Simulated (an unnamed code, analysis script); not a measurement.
## CrPdO2: E(q) by the generalised Bloch theorem

Wanted: E(q) and the moments of CrPdO2 along a path through the zone.

Program: the unnamed code. Level of theory: PBE, PAW set soft_2. Results are calculated unless marked as measured.

Most raw output is cut from this account.

## 1. Starting point

It takes space group R-3m (No. 166, trigonal). The conventional cell has a = 2.944 Å, b = 2.944 Å, c = 18.058 Å, α = 90.00°, β = 90.00°, γ = 120.00°. Nearest to Cr lie 6 O at 1.97 Å. Pd has 2 O at 2.01 Å nearest. Nearest to O lie 3 Cr at 1.97 Å and 1 Pd at 2.01 Å. Farther neighbours and most contacts between anions are not listed.

The cell comes from the Materials Project, a database of computed structures, and the real compound, where it exists, may take another one.

## 2. Starting state

A collinear run comes first: it shows whether moments survive, and how large they are.

input.yaml

```yaml
crystal:
  lattice:
    - [1.4720562901, 0.8498920953, 6.0193976397]
    - [-1.4720562901, 0.8498920953, 6.0193976397]
    - [0.0, -1.6997841907, 6.0193976397]
  atoms:
    - { symbol: Cr, position: [0.5, 0.5, 0.5], spin: 3.0 }
    - { symbol: Pd, position: [0.0, 0.0, 0.0] }
    - { symbol: O, position: [0.88867409, 0.88867409, 0.88867409] }
    - { symbol: O, position: [0.11132591, 0.11132591, 0.11132591] }
magnetization:
  spin_polarized: true
kpoints:
  mp_grid: { grid: [10, 10, 10] }
hamiltonian:
  xc: pbe
scf:
  occupations: { method: fermi_dirac, width: 0.05 }
  max_iter: 120
  convergence: { dr2_threshold: 1.0e-08 }
output:
  write_density: true
  write_potential: true
  elf: true
  volumetric_format: npy
```

On the command line:

```
dft run input.yaml --threads 1 --pin off --max-ram 4096MiB --backend cpu --events-out ev --progress --plain --runs-dir out
```

The job ended after 20 s (1 thread of Arm Neoverse V2, shared host; peak memory 0.49 GiB).

Spin moment in the atom's sphere by atom:

```
atom  spin moment in the atom's sphere (μB)
 Cr1                                   2.31
 Pd2                                  -0.02
  O3                                   0.01
  O4                                   0.01
```

Tables count atoms from 1; parts of the log count from 0.

The run ends ferromagnetic, with a net moment of 2.81 μB a cell. With one Cr atom carrying the moment, parallel order of its images is forced by the cell, not found.

Spin density in the ac plane of the conventional cell at fractional y = 0.000, with atoms of Cr and Pd and O within 0.2 Å of it.

Ten even steps from '_' (0.0 e/Å³) to '@' (2.8 e/Å³), each cell a mean:
```
____________________________
____________________________
____________________________
____________________________
____________________________
____________________________
____________________________
____________________________
____________________________
____________________________
____________________________
@@##--..______________::==%%
##++::..______________..--++
____________________________
____________________________
____________________________
____________________________
____________________________
____________________________
____________________________
____________________________
____________________________
____________________________
____________________________
```
Columns run along a (2.9 Å), rows up along c (18.1 Å), edges of the conventional cell, whose origin can differ from the input's. Atoms in or near the plane, at fractional coordinates: Cr at (0.00, 0.50), Pd at (0.00, 0.00), O at (0.00, 0.89), O at (0.00, 0.11).

Valence density in the ac plane of the conventional cell at fractional y = 0.000, with atoms of Cr and Pd and O within 0.2 Å of it. It is the smooth field of the valence electrons, not physical close to the nuclei.

Ten steps, logarithmic in the rise over the least value, from '_' (0 e/Å³) to '@' (14 e/Å³), each cell a mean:
```
%%%%##**==::......::==**%%%%
++====::....______..::--==++
%%%%**++--::......::--++##%%
++++==--::::------::::--==++
____....::--------::::....__
______....::------::..______
________..............______
......::::--======--::......
__......::----==----::....__
________..............______
----::::::::------::::::::--
@@@@%%++--::::::::::--**%%@@
@@%%##++--::::::::::--++##%%
........::::::::::::........
________..............______
......::::--======--::......
____....::----==----::....__
________............________
______..::::------::....____
........::::------::::......
****++==--::::::::::--==++**
%%##**==--....__..::--++**##
++====--....______..::--====
@@@@%%**==::......--++##%%@@
```
Columns run along a (2.9 Å), rows up along c (18.1 Å), edges of the conventional cell, whose origin can differ from the input's. Atoms in or near the plane, at fractional coordinates: Cr at (0.00, 0.50), Pd at (0.00, 0.00), O at (0.00, 0.89), O at (0.00, 0.11).

ELF in the ac plane of the conventional cell at fractional y = 0.000, with atoms of Cr and Pd and O within 0.2 Å of it. It is the smooth field of the valence electrons, not physical close to the nuclei.

Ten even steps from '_' (0.02) to '@' (0.83), each cell a mean:
```
====++==--::......::--++++==
++++++==::..______..--==++++
**##@@@@**--..__..--##@@%%##
******==::....::....--++****
______..::::------::....____
______..--++******==--..____
________....::::::....______
......::::----==----::::....
........::--------::::......
________..::::::::....______
::::....--++**##**++::....::
@@@@##==::::::--::..::++##@@
%%##++--::::--==--::::--**%%
........--++******++--......
________....::::::....______
......::::----==----::::....
........::--------::::......
________..::::::::::..______
______..--++******++--..____
..........::::::::..........
######**--........::==**####
**##@@%%**--..__..--##@@%%##
======--::..______..::--====
====++++--::....::::==++++==
```
Columns run along a (2.9 Å), rows up along c (18.1 Å), edges of the conventional cell, whose origin can differ from the input's. Atoms in or near the plane, at fractional coordinates: Cr at (0.00, 0.50), Pd at (0.00, 0.00), O at (0.00, 0.89), O at (0.00, 0.11).

## 3. The same state on a denser mesh

Levels at the Fermi energy are partly filled, so moments and energy differences can hang on the k-mesh, and the state is solved again on a denser one.

input.yaml, the sections that differ from step 2:

```yaml
crystal:
  lattice:
    - [1.4720562901, 0.8498920953, 6.0193976397]
    - [-1.4720562901, 0.8498920953, 6.0193976397]
    - [0.0, -1.6997841907, 6.0193976397]
  atoms:
    - { symbol: Cr, position: [0.5, 0.5, 0.5], spin: 2.31 }
    - { symbol: Pd, position: [0.0, 0.0, 0.0] }
    - { symbol: O, position: [0.88867409, 0.88867409, 0.88867409] }
    - { symbol: O, position: [0.11132591, 0.11132591, 0.11132591] }
kpoints:
  mp_grid: { grid: [15, 15, 15] }
basis:
  ecutwfc: 420.0
checkpoint:
  read: start
  write: ck
  compress: false
  write_wavefunctions: false
  write_every: 100000
# magnetization, hamiltonian, scf: as in step 2
# output: removed
```

On the command line:

```
dft run input.yaml --threads 4 --pin off --max-ram 16384MiB --backend cpu --events-out ev --progress --plain --runs-dir out
```

Wall time 9.3 s (4 threads); peak memory 0.79 GiB.

Spin moment in the atom's sphere by atom:

```
atom  spin moment in the atom's sphere (μB)
 Cr1                                   2.31
 Pd2                                   0.01
  O3                                   0.01
  O4                                   0.01
```

The run ends ferromagnetic, with a net moment of 2.87 μB a cell, against 2.81 μB on the first mesh.

Each spiral starts from these moments, tilted 90° from the rotation axis z (a flat spiral); sizes are free, while the program holds flat spirals in their plane. Spin–orbit coupling is switched off, so the energy does not depend on how the axis lies in the crystal. The folder named start holds the saved collinear state, from which each run begins.

The runs on spinors take the mesh 16×16×16.

## 4. q = (0, 0, 0)

The reference is the same input at q = 0, so that basis and exchange-correlation form match those at other q. Every q is chosen so that q/2 is a mesh vector: every spiral then samples the k-points of q = 0, and much mesh noise cancels.

input.yaml, the sections that differ from step 3:

```yaml
crystal:
  lattice:
    - [1.4720562901, 0.8498920953, 6.0193976397]
    - [-1.4720562901, 0.8498920953, 6.0193976397]
    - [0.0, -1.6997841907, 6.0193976397]
  atoms:
    - { symbol: Cr, position: [0.5, 0.5, 0.5], spin: 2.31, spin_axis: [1.0, 0.0, 0.0] }
    - { symbol: Pd, position: [0.0, 0.0, 0.0] }
    - { symbol: O, position: [0.88867409, 0.88867409, 0.88867409] }
    - { symbol: O, position: [0.11132591, 0.11132591, 0.11132591] }
kpoints:
  mp_grid: { grid: [16, 16, 16] }
magnetization:
  noncollinear: true
  spin_spiral: { q: [0.0, 0.0, 0.0] }
checkpoint:
  read: start
# hamiltonian, scf, basis: as in step 3
```

On the command line:

```
dft run input.yaml --threads 1 --pin off --max-ram 4096MiB --backend cpu --events-out ev --progress --plain --runs-dir out
```

Wall time 3.9 min (1 thread); peak memory 1.5 GiB.

The largest moment is 2.31 μB, against 2.31 μB in the collinear run.

## 5. q = (0.25, 0.25, 0.25)

Only q changes. The cell stays that of the crystal, since the generalised Bloch theorem carries the rotation from cell to cell.

Changes to input.yaml since step 4:

```diff
@@ -22,3 +22,3 @@
   noncollinear: true
-  spin_spiral: { q: [0.0, 0.0, 0.0] }
+  spin_spiral: { q: [0.25, 0.25, 0.25] }
 checkpoint:
```

The job ended after 3.9 min (1 thread; peak memory 1.6 GiB).

The energy of the cell lies 8.29 meV below that at q = 0, and the largest moment is 2.30 μB against 2.31 μB.

## 6. q = (0.5, -0.125, 0.125)

Changes to input.yaml since step 5:

```diff
@@ -22,3 +22,3 @@
   noncollinear: true
-  spin_spiral: { q: [0.25, 0.25, 0.25] }
+  spin_spiral: { q: [0.5, -0.125, 0.125] }
 checkpoint:
```

Run time: 37 min. Hardware: 1 thread; peak memory 4.1 GiB.

The energy of the cell lies 60.7 meV below that at q = 0, and the largest moment is 2.23 μB against 2.31 μB.

## 7. q = (0.5, 0.5, 0.5)

Changes to input.yaml since step 6:

```diff
@@ -22,3 +22,3 @@
   noncollinear: true
-  spin_spiral: { q: [0.5, -0.125, 0.125] }
+  spin_spiral: { q: [0.5, 0.5, 0.5] }
 checkpoint:
```

Elapsed: 5.7 min, on 1 thread; peak memory 1.6 GiB.

The energy of the cell lies 15.7 meV below that at q = 0, and the largest moment is 2.30 μB against 2.31 μB.

## 8. q = (0.875, 0.125, 0.5)

Changes to input.yaml since step 7:

```diff
@@ -22,3 +22,3 @@
   noncollinear: true
-  spin_spiral: { q: [0.5, 0.5, 0.5] }
+  spin_spiral: { q: [0.875, 0.125, 0.5] }
 checkpoint:
```

On the command line:

```
dft run input.yaml --threads 2 --pin off --max-ram 8192MiB --backend cpu --events-out ev --progress --plain --runs-dir out
```

The job ended after 15 min (2 threads; peak memory 6.9 GiB).

The energy of the cell lies 60.7 meV below that at q = 0, and the largest moment is 2.23 μB against 2.31 μB.

3 more runs differ from these in the same keys alone and are tabled below.

## 9. Another try

A test of how the program answers to a changed input.

Changes to input.yaml since step 8:

```diff
@@ -16,3 +16,3 @@
   occupations: { method: fermi_dirac, width: 0.05 }
-  max_iter: 120
+  max_iter: 100
   convergence: { dr2_threshold: 1.0e-08 }
@@ -23,3 +23,2 @@
   spin_spiral: { q: [0.875, 0.125, 0.5] }
-checkpoint:
-  read: start
+  magnetic_field: 300
```

On the command line:

```
dft run input.yaml --threads 4 --pin off --max-ram 16384MiB --backend cpu --events-out ev --progress --plain --runs-dir out
```

Run time: 0.02 s. Hardware: 4 threads; peak memory 0.031 GiB.

The run ended with an error.

The program's message: “Error: 2 input errors — fix all and re-run”

The change that led to it: magnetization = {"magnetic_field": 300}.

## 10. Side runs that gave no result

| changed | outcome |
| --- | --- |
| none (memory cap of the command) | refused or stopped by the program |
| scf.initial_density.chi_scale; scf.lower_state_search; accuracy | cut off at the time limit |
| magnetization; crystal.atoms[0].spin | refused or stopped by the program |

## 11. Analysis

```
q (reciprocal lattice)  path length (1/Å)  E(q) − E(0) (meV a magnetic atom)  |m| Cr no. 1 (μB)
             (0, 0, 0)              0.000                               0.00               2.31
    (0.25, 0.25, 0.25)              0.261                              -8.29               2.30
       (0.5, 0.5, 0.5)              0.522                             -15.65               2.30
   (0.625, 0.375, 0.5)              1.055                             -32.95               2.27
     (0.75, 0.25, 0.5)              1.589                             -55.83               2.24
   (0.875, 0.125, 0.5)              2.123                             -60.71               2.23
  (0.5, -0.125, 0.125)              2.587                             -60.71               2.23
           (0.5, 0, 0)              3.121                             -60.12               2.23
```

## 12. Outcome

```yaml
lowest_point_of_the_path: q = (0.875, 0.125, 0.5), -60.7 meV a magnetic atom from q = 0
highest_point: 0 meV a magnetic atom
```

The state at q = (0.875, 0.125, 0.5) lies 60.7 meV a magnetic atom below the ferromagnetic start, so that start is not the lowest state. The moments change by at most 4 % from their size at q = 0, so they are nearly rigid. No spin model is given, since the independent points are too few for the number of shells that the script fitted. The 8 spiral runs took 2.5 h of wall time, added up. Without a U, semilocal functionals delocalise the d or f electrons of such compounds, which shrinks moments, overestimates superexchange, narrows or closes the gap and can change the order. Energies are free energies at a smearing of 0.05 eV, and with partly filled levels differences shift, at times strongly, as the smearing goes to zero.

[Logs and program files are shortened in this print: banners, set-up blocks, solver, clock and traceback lines can be left out without a mark of their own.]

[Logs are printed without paths, hosts, clocks, repeated set-up lines and the standing remarks that a program may print on its own settings, such as how far it seeks lower states.]

[Hosts, paths, dates, database ids (printed as entryN), source tags and the programs' standing remarks are cut or masked in the printed files.]
